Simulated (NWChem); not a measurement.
|  | SMILES | formula | geometry optimised at |
|---|---|---|---|
| A | N[SiH2]CF | CH6FNSi | B3LYP/6-31G* (spherical d) |
| B | [SiH2](CN)F | CH6FNSi | B3LYP/6-31G* (spherical d) |
| C | C[SiH](N)F | CH6FNSi | B3LYP/6-31G* (spherical d) |
| D | CN[SiH2]F | CH6FNSi | B3LYP/6-31G* (spherical d) |

Rank by dipole moment, lowest first, as NWChem gives it at PBE0/def2-TZVP. Flexible species stand in one conformer each, which need not be the lowest.

B (1.33 D), C (1.72 D), D (2.10 D), A (2.98 D)
